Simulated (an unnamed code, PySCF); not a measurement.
System: Li3 (charge 0, doublet). It need not be the lowest isomer of its formula. 
Structure (B3LYP-D3(BJ)/def2-TZVP (unnamed code) minimum search):
```xyz
3

Li    -1.1991    -0.8538     0.0158
Li     1.5842    -0.9560    -0.0058
Li    -0.3851     1.8097    -0.0100
```
Charge 0, spin multiplicity 2.
Markedly spin-contaminated UHF reference, which strains HF, MP2 and, less, CCSD(T): [Li][Li][Li]. High T1 diagnostic, so coupled cluster is less sure: [Li][Li][Li].

Quantity: enthalpy of formation at 298 K (from the atomisation energy, B3LYP-D3(BJ)/def2-TZVP harmonic zero-point and thermal terms from PySCF, and the atoms' enthalpies of formation in the G2/97 table; no spin-orbit terms, and no core term in the frozen-core levels), in kcal/mol. Cores are frozen in the correlated levels unless marked. UHF or UKS for open shells. No spin-orbit coupling. Non-relativistic. CBS marks a two-point X^-3 extrapolation of the correlation energy; Hartree-Fock from the larger set. The bracket is a focal-point correction in the basis named.

| level | program | enthalpy of formation at 298 K (kcal/mol) | minus last row |
|---|---|---|---|
| HF/6-31G | unnamed code | 103.6 | 27.3 |
| HF/6-31G* | unnamed code | 102.2 | 25.9 |
| HF/def2-TZVPPD | unnamed code | 101.0 | 24.7 |
| HF/def2-QZVPP | unnamed code | 99.3 | 23.0 |
| PBE0/def2-SVP | unnamed code | 79.8 | 3.5 |
| TPSSh-D4/def2-TZVPD | PySCF + dftd4 | 75.9 | -0.4 |
| r2SCAN0/def2-TZVPD | unnamed code | 81.1 | 4.8 |
| MN15-D3(BJ)/def2-TZVPD | PySCF + dftd3 | 78.9 | 2.6 |
| B2PLYP-D4/def2-TZVPD | unnamed code + dftd4 | 85.1 | 8.8 |
| MP2/def2-SVP | unnamed code | 94.6 | 18.3 |
| MP2/CBS(def2-TZVPP,def2-QZVPP) | unnamed code | 88.3 | 12.0 |
| CCSD(T)/6-31G* | unnamed code | 81.4 | 5.1 |
| CCSDT/def2-SVP | unnamed code | 83.5 | 7.2 |
| RI-MP2/CBS(def2-TZVPPD,def2-QZVPPD)+[CCSD(T)-MP2]/def2-SVPD | unnamed code | 77.8 | 1.5 |
| CCSD(T)/CBS(def2-TZVPPD,def2-QZVPPD) | unnamed code | 76.3 | 0.0 |
